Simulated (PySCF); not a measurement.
Gas-phase reaction: TiCl₄ + NH₃ = TiCl₄.NH₃

Energies from PySCF, thermal terms from the rigid-rotor harmonic-oscillator model, ideal gas at 1 bar. † marks an energy on the PBE0/def2-TZVP geometry and frequencies; other levels use their own. MP2 and CCSD(T) freeze the core. All species are closed-shell singlets. B3LYP is the form with VWN-RPA correlation. Adducts (TiCl₄.NH₃) have no counterpoise correction, and HF, PBE, BLYP, B3LYP and PBE0 lack dispersion. TiCl₄.NH₃: computed as isolated molecules; such fragments, hydroxides, amides, oligomers or adducts are transient or little studied in the gas. MP2 isn't extrapolated to the basis-set limit; its ΔH°(298 K) is -83.5 kJ in def2-SVP and -64.0 kJ in def2-TZVPP. CCSD(T) isn't extrapolated to the basis-set limit. The harmonic model lacks anharmonicity and excited electronic states, which grow with temperature; levels with a mode under 35 cm⁻¹ are left out. Soft modes under 120 cm⁻¹ make the harmonic entropy rough for TiCl₄, TiCl₄.NH₃. Warning, large T1 diagnostic: TiCl₄, TiCl₄.NH₃ (CCSD(T)/def2-SVP†).

```json
[
 {"level": "B3LYP/def2-TZVP†", "ΔE electronic, kJ": "-54", "ΔH°(298 K), kJ": "-45", "ΔS°(298 K), J/K": "-134", "ΔG°(800 K), kJ": "59"},
 {"level": "CCSD(T)/def2-SVP†", "ΔE electronic, kJ": "-93", "ΔH°(298 K), kJ": "-84", "ΔS°(298 K), J/K": "-134", "ΔG°(800 K), kJ": "20"},
 {"level": "HF/def2-TZVP†", "ΔE electronic, kJ": "-59", "ΔH°(298 K), kJ": "-50", "ΔS°(298 K), J/K": "-134", "ΔG°(800 K), kJ": "55"},
 {"level": "MP2/def2-SVP†", "ΔE electronic, kJ": "-93", "ΔH°(298 K), kJ": "-84", "ΔS°(298 K), J/K": "-134", "ΔG°(800 K), kJ": "21"},
 {"level": "PBE/def2-SVP", "ΔE electronic, kJ": "-87", "ΔH°(298 K), kJ": "-78", "ΔS°(298 K), J/K": "-132", "ΔG°(800 K), kJ": "24"},
 {"level": "PBE/def2-TZVP†", "ΔE electronic, kJ": "-63", "ΔH°(298 K), kJ": "-54", "ΔS°(298 K), J/K": "-134", "ΔG°(800 K), kJ": "51"},
 {"level": "PBE0/def2-TZVP", "ΔE electronic, kJ": "-69", "ΔH°(298 K), kJ": "-60", "ΔS°(298 K), J/K": "-134", "ΔG°(800 K), kJ": "44"},
 {"level": "r2SCAN/def2-TZVP†", "ΔE electronic, kJ": "-75", "ΔH°(298 K), kJ": "-66", "ΔS°(298 K), J/K": "-134", "ΔG°(800 K), kJ": "38"},
 {"level": "ωB97X-V/def2-TZVP†", "ΔE electronic, kJ": "-77", "ΔH°(298 K), kJ": "-68", "ΔS°(298 K), J/K": "-134", "ΔG°(800 K), kJ": "36"}
]
```
ΔH° is lowest at CCSD(T)/def2-SVP† and highest at B3LYP/def2-TZVP†. No reference value is set beside these.
